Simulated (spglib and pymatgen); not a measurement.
**ZrTiFe4 in P-3m1**

Space group P-3m1 (No. 164); a = b = 4.912 Å, c = 7.937 Å, α = β = 90.00°, γ = 120.00°

```csv
atom,site,symmetry,x,y,z
Zr,2d,3m.,0.3333,0.6667,0.0705
Ti,2d,3m.,0.3333,0.6667,0.4482
Fe,1b,-3m.,0.0000,0.0000,0.5000
Fe,1a,-3m.,0.0000,0.0000,0.0000
Fe,6i,.m.,0.3374,0.1687,0.2569
```

In the conventional cell, repeated periodically, the Fe atom at (0.3374, 0.1687, 0.2569) of the first cell is replaced by Sc; no atom relaxes.

Give the symmetry of the changed crystal and its independent sites.

Monoclinic, point group m (order 2, from 12), Pearson symbol mS24. (No energy is implied.) Sites in one of the equivalent settings:

Space group Cm (No. 8); a = 8.508 Å, b = 4.912 Å, c = 7.937 Å, α = β = γ = 90.00°

```csv
atom,site,symmetry,x,y,z
Zr,2a,m,0.3333,0.0000,0.9295
Zr,2a,m,0.1667,0.5000,0.0705
Ti,2a,m,0.1667,0.5000,0.4482
Ti,2a,m,0.3333,0.0000,0.5518
Fe,2a,m,0.5000,0.5000,0.5000
Fe,2a,m,0.0000,0.0000,0.0000
Fe,4b,1,0.4157,0.2470,0.2569
Fe,4b,1,0.0843,0.2530,0.7431
Sc,2a,m,0.1687,0.0000,0.2569
Fe,2a,m,0.3313,0.5000,0.7431
```

Coordinates from mp-1215291 of the Materials Project (computed, not measured). By spglib and pymatgen, symprec 0.01 Å.
